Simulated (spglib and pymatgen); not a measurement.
# Hf2Al3C4 structure problem

An unreduced description of a crystal follows.

```xyz
18
Lattice="-3.1149 -3.5737 -3.2482 19.8781 -9.3668 -3.6735 1.2288 0.8594 2.9597" Properties=species:S:1:pos:R:3 pbc="T T T"
Al     6.7467    -2.3329     1.1260
Al     8.8014    -5.3971    -2.5568
Al    14.5138    -9.2328    -3.8148
Al    15.1173   -11.5265    -5.2590
Al     6.3118    -5.8178    -1.4010
Al    17.7974   -11.4376    -4.5378
C      7.2948    -8.1623    -4.8478
C      0.7755    -3.9887    -1.4933
C     11.6576    -7.3149    -3.1858
C      4.1001    -4.3326    -0.9140
C      0.5659    -0.0711     1.1756
C      8.3884    -3.4353     0.7644
C     16.1556   -10.3352    -4.1763
C     12.9055   -10.0413    -4.7720
Hf    13.7350    -6.8214    -2.3318
Hf     9.5803    -7.8085    -4.0397
Hf     0.7748    -2.0998    -0.1817
Hf     3.8912    -2.3039     0.4434
```

**Question.** Reduce this cell to its standard setting and name the space group.

**Answer.** Hexagonal, point group 6/mmm, Pearson symbol hP18; the primitive cell holds 18 atoms. Sites, in one of the equivalent choices of origin:

Space group P6₃/mmc (No. 194); a = 3.3179 Å, b = 3.3179 Å, c = 22.0309 Å, α = 90.00°, β = 90.00°, γ = 120.00°

```
atom  site  symmetry       x       y       z
----  ----  --------  ------  ------  ------
Hf      4f       3m.  0.6667  0.3333  0.0577
Al      4e       3m.  0.0000  0.0000  0.1587
Al      2c      -6m2  0.3333  0.6667  0.2500
C       4f       3m.  0.3333  0.6667  0.1271
C       2b      -6m2  0.0000  0.0000  0.2500
C       2a      -3m.  0.0000  0.0000  0.0000
```

The structure is the DFT-relaxed one (GGA, GGA+U or r2SCAN) of Materials Project entry mp-570784. By spglib and pymatgen, symprec 0.01 Å.
